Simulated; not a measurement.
System: GdF3 (charge 0, octet). The spin state was set by rule; other spins were not relaxed. 
Coordinates optimised at B3LYP-D3(BJ)/def2-TZVP:
SMILES: [F][Gd]([F])[F]
```xyz
4

Gd    -0.0275     0.0566     0.1304
F     -1.6202    -1.1533    -0.2220
F      0.0833     1.6757    -1.0905
F      1.7322    -0.9248     0.3852
```
Charge 0, spin multiplicity 8.

Dipole moments at this geometry, in debye (magnitudes).

```tsv
level	program	dipole (D)
SVWN5/def2-TZVP	unnamed code	3.82
revPBE/def2-TZVP	unnamed code	3.83
B3LYP/def2-TZVP	unnamed code	4.09
r2SCANh/def2-TZVP	unnamed code	4.11
wB97M-V/def2-TZVP	unnamed code	4.18
```
